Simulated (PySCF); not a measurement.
Gas-phase reaction: 2 SiI2 + 3 Cl ⇌ SiI4 + SiCl3

Energies from PySCF (xtb for GFN2), thermal terms from the rigid-rotor harmonic-oscillator model, ideal gas at 1 bar. † marks an energy on the PBE0/def2-TZVP geometry and frequencies; other levels use their own. MP2 and CCSD(T) freeze the core. Open shells (unrestricted): Cl (multiplicity 2, electronic degeneracy 6), SiCl3 (multiplicity 2); the rest are closed-shell singlets. GFN2 has no spin-polarisation term. Spin-orbit splitting is ignored; it lowers the true energy and changes the entropy of Cl. I: scalar-relativistic def2 core potential, no spin-orbit coupling. MP2 isn't extrapolated to the basis-set limit; its ΔH°(298 K) is -946.0 kJ in def2-SVP and -1054.2 kJ in def2-TZVPP. CCSD(T) isn't extrapolated to the basis-set limit. The harmonic model lacks anharmonicity and excited electronic states, which grow with temperature; levels with a mode under 35 cm⁻¹ are left out. Soft modes under 120 cm⁻¹ make the harmonic entropy rough for SiI2, SiI4.

ΔH° and ΔS° at 298 K: CCSD(T)/def2-SVP† -864 kJ, -413 J/K; GFN2-xTB -843 kJ, -403 J/K; MP2/def2-SVP† -946 kJ, -413 J/K.

Task: With the heat capacities included, give log10 K (1 bar) at 500, 800, 1000, 1200, 2500 K from CCSD(T)/def2-SVP†, GFN2-xTB, MP2/def2-SVP†.

Result: 
```tsv
T (K)	CCSD(T)/def2-SVP†	GFN2-xTB	MP2/def2-SVP†
500	68.7	67.1	77.2
800	34.9	34.1	40.3
1000	23.7	23.2	28.0
1200	16.2	15.9	19.8
2500	-3.0	-2.8	-1.3
```
